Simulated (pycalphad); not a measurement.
Computed with pycalphad from the COST 507 light-alloy database (1999), at 1 atm. These are 1990s assessments: newer ones move some temperatures and phases. Not assessed as a whole: an extrapolation from subsystems, which can miss ternary compounds. Kinetics are ignored, which matters at the lower temperatures.

# Al-0.86Cu-7.78Li-7.65Mg (at.%): equilibrium cooling sequence

```json
[
 {"T (°C)": "610.3", "phases above": "liquid", "phases below": "fcc + liquid"},
 {"T (°C)": "479.9", "phases above": "fcc + liquid", "phases below": "ALCULI_T2 + fcc + liquid"},
 {"T (°C)": "464.3", "phases above": "ALCULI_T2 + fcc + liquid", "phases below": "ALCULI_T2 + fcc"},
 {"T (°C)": "400.3", "phases above": "ALCULI_T2 + fcc", "phases below": "ALCULI_T2 + fcc + TAU"},
 {"T (°C)": "376.1", "phases above": "ALCULI_T2 + fcc + TAU", "phases below": "ALCULI_T2 + ALLI + fcc + TAU"},
 {"T (°C)": "276.8", "phases above": "ALCULI_T2 + ALLI + fcc + TAU", "phases below": "ALLI + fcc + TAU"}
]
```

Changes were sought between steps of 20 K, so a narrower field can be missed.

Database names, with the compositions (at.%) that they take in these runs: ALCULI_T2: Al 57 Li 32 Cu 11; TAU: Al 53-56 Mg 39 Cu 5-7; ALLI: Al 52 Li 47.
